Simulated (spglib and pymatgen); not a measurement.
Consider the following.

```cif
data_Cr3Nb3Si3
_chemical_formula_sum 'Nb3 Cr3 Si3'
_space_group_name_H-M_alt 'P 1'
_space_group_IT_number 1
_cell_length_a 6.65053
_cell_length_b 6.65053
_cell_length_c 3.32230
_cell_angle_alpha 90.000
_cell_angle_beta 90.000
_cell_angle_gamma 120.000
loop_
_space_group_symop_operation_xyz
  'x, y, z'
loop_
_atom_site_label
_atom_site_type_symbol
_atom_site_fract_x
_atom_site_fract_y
_atom_site_fract_z
_atom_site_occupancy
Nb1 Nb 0.00000 0.59540 0.50000 1
Nb2 Nb 0.59540 0.00000 0.50000 1
Nb3 Nb 0.40460 0.40460 0.50000 1
Cr1 Cr 0.74639 0.74639 0.00000 1
Cr2 Cr 0.00000 0.25361 0.00000 1
Cr3 Cr 0.25361 0.00000 0.00000 1
Si1 Si 0.00000 0.00000 0.50000 1
Si2 Si 0.66667 0.33333 0.00000 1
Si3 Si 0.33333 0.66667 0.00000 1
```

Question: Determine the space group and list the independent atoms.

Answer: Hexagonal, point group -6m2, Pearson symbol hP9; the primitive cell holds 9 atoms. Sites, in one of the equivalent choices of origin:

Space group P-62m (No. 189); a = 6.651 Å, b = 6.651 Å, c = 3.322 Å, α = 90.00°, β = 90.00°, γ = 120.00°

```
atom  site  symmetry       x       y       z
----  ----  --------  ------  ------  ------
Nb      3g       m2m  0.4046  0.4046  0.5000
Cr      3f       m2m  0.0000  0.2536  0.0000
Si      1b      -62m  0.0000  0.0000  0.5000
Si      2c      -6..  0.3333  0.6667  0.0000
```

Structure: Materials Project mp-9916, relaxed with DFT. Worked out with spglib and pymatgen to 0.01 Å.
